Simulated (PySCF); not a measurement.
Gas-phase reaction: ZrCl₄.H₂O + H₂O → ZrCl₂(OH)₂ + H₂ + Cl₂

Method: PySCF energies (xtb for GFN2) plus ideal-gas RRHO corrections (1 bar). † marks an energy on the PBE0/def2-TZVP geometry and frequencies; other levels use their own. All species are closed-shell singlets. Zr: scalar-relativistic def2 core potential, no spin-orbit coupling. Adducts (ZrCl₄.H₂O) have no counterpoise correction, and HF, PBE, BLYP, B3LYP and PBE0 lack dispersion. ZrCl₄.H₂O, ZrCl₂(OH)₂: computed as isolated molecules; such fragments, hydroxides, amides, oligomers or adducts are transient or little studied in the gas. The harmonic model lacks anharmonicity and excited electronic states, which grow with temperature; levels with a mode under 35 cm⁻¹ are left out. Soft modes under 120 cm⁻¹ make the harmonic entropy rough for ZrCl₄.H₂O, ZrCl₂(OH)₂.

ΔH° and ΔS° at 298 K: BLYP/def2-TZVP† 216 kJ, 114 J/K; GFN2-xTB 351 kJ, 123 J/K; HF/def2-TZVP† 273 kJ, 114 J/K.

### Question
With the heat capacities included, give log10 K (1 bar) at 600, 1000, 1200, 1600, 2000 K from BLYP/def2-TZVP†, GFN2-xTB, HF/def2-TZVP†.

### Answer
| T (K) | BLYP/def2-TZVP† | GFN2-xTB | HF/def2-TZVP† |
|---|---|---|---|
| 600 | -12.8 | -24.0 | -17.7 |
| 1000 | -5.1 | -11.6 | -8.1 |
| 1200 | -3.2 | -8.5 | -5.7 |
| 1600 | -0.8 | -4.7 | -2.6 |
| 2000 | 0.7 | -2.4 | -0.8 |
